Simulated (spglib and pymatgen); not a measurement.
Simulated powder pattern, Cu Kα1, λ = 1.54056 Å (kinematic, ideal powder, no thermal factors, no anomalous dispersion; the 14 strongest lines at most, above 1 %, up to 2θ = 90°):

```
2θ (°)  I/Imax (%)
------  ----------
10.32           87
22.51           24
23.44           27
24.75           25
26.12           50
27.25           70
28.03           78
28.41           21
28.51          100
33.12           29
34.18           26
43.17           33
44.10           26
45.26           38
```

**Question.** Which structure gives this pattern?
(A) TePdI2, P-1 (No. 2), a = 4.4391 Å, b = 7.2523 Å, c = 9.2871 Å, α = 68.32°, β = 80.76°, γ = 82.76°
(B) AlTeI7, Pc (No. 7), a = 7.4703 Å, b = 7.3125 Å, c = 16.4460 Å, α = γ = 90.00°, β = 103.22°
(C) K2Te2Pd, Immm (No. 71), a = 4.0934 Å, b = 8.6751 Å, c = 10.8828 Å, α = β = γ = 90.00°
(D) Te3(PdBr)4, P-1 (No. 2), a = 8.5775 Å, b = 8.7004 Å, c = 8.9662 Å, α = 71.74°, β = 81.90°, γ = 89.08°

**Answer.** A, TePdI2, P-1 (No. 2), a = 4.4391 Å, b = 7.2523 Å, c = 9.2871 Å, α = 68.32°, β = 80.76°, γ = 82.76°

Other candidates: K2Te2Pd, DFT-relaxed, Materials Project mp-1068813; AlTeI7, DFT-relaxed, Materials Project mp-29407; Te3(PdBr)4, DFT-relaxed, Materials Project mp-638749.

Coordinates from mp-573321 of the Materials Project (computed, not measured). By spglib and pymatgen, symprec 0.01 Å.
